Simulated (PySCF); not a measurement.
Gas-phase reaction: 6 SiHF ⇌ 3 SiH₂F + SiF₃ + 2 Si

Computed with PySCF (xtb for GFN2) and rigid-rotor harmonic-oscillator thermochemistry at 1 bar. † marks an energy on the PBE0/def2-TZVP geometry and frequencies; other levels use their own. MP2 and CCSD(T) freeze the core. Open shells (unrestricted): SiH₂F (multiplicity 2), SiF₃ (multiplicity 2), Si (multiplicity 3); the rest are closed-shell singlets. GFN2 has no spin-polarisation term. Spin-orbit splitting is ignored; it lowers the true energy and changes the entropy of Si. SiHF, SiH₂F: computed as isolated molecules; such fragments, hydroxides, amides, oligomers or adducts are transient or little studied in the gas. MP2 isn't extrapolated to the basis-set limit. CCSD(T) isn't extrapolated to the basis-set limit.

```
level                ΔH°(298 K), kJ
-------------------  --------------
BLYP/def2-TZVP†                 330
CCSD(T)/def2-TZVPP†             271
GFN2-xTB                        609
M06-2X/def2-TZVP†                 ?
MP2/def2-SVP†                   187
PBE/def2-SVP                    272
PBE0/def2-SVP†                    ?
PBE0/def2-TZVP                    ?
r2SCAN/def2-TZVP†                 ?
LDA/def2-TZVP†                  319
```

Problem. Fill in the missing entries.

Solution. 
- M06-2X/def2-TZVP†, ΔH°(298 K), kJ: 271
- PBE0/def2-SVP†, ΔH°(298 K), kJ: 220
- PBE0/def2-TZVP, ΔH°(298 K), kJ: 207
- r2SCAN/def2-TZVP†, ΔH°(298 K), kJ: 143
